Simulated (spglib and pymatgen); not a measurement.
Film: NbFeB, P-62m (No. 189), a = b = 6.0134 Å, c = 3.1715 Å, α = β = 90.00°, γ = 120.00°.

Substrate: AlN, P6₃mc (No. 186), a = b = 3.1286 Å, c = 5.0170 Å, α = β = 90.00°, γ = 120.00°; face (100).

**Question.** How well do low-index faces of NbFeB match AlN (100)? Give a small common cell within about 3 % in length and 1 % in angle.

**Answer.** This is not unique; one that fits is lattice matching after Zur and McGill, cells up to 250 Å², about 3 % in length and 1 % in angle, strain as put on the film; geometry alone, chemistry at the interface ignored.

```csv
film face,film meshes,substrate meshes,area (Å²),side 1 (Å),side 2 (Å),angle (°),strain 1 (%),strain 2 (%)
(001),none,–,–,–,–,–,–,–
(100),5,6,94.2,3.13,30.10,90.0,-1.4,+0.1
(110),none,–,–,–,–,–,–,–
(101),5,12,188.4,12.51,16.30,67.4,+2.6,+0.5
```

AlN: Structure: Materials Project mp-661, relaxed with DFT.

Coordinates from mp-1080817 of the Materials Project (computed, not measured). Worked out with spglib and pymatgen to 0.01 Å.
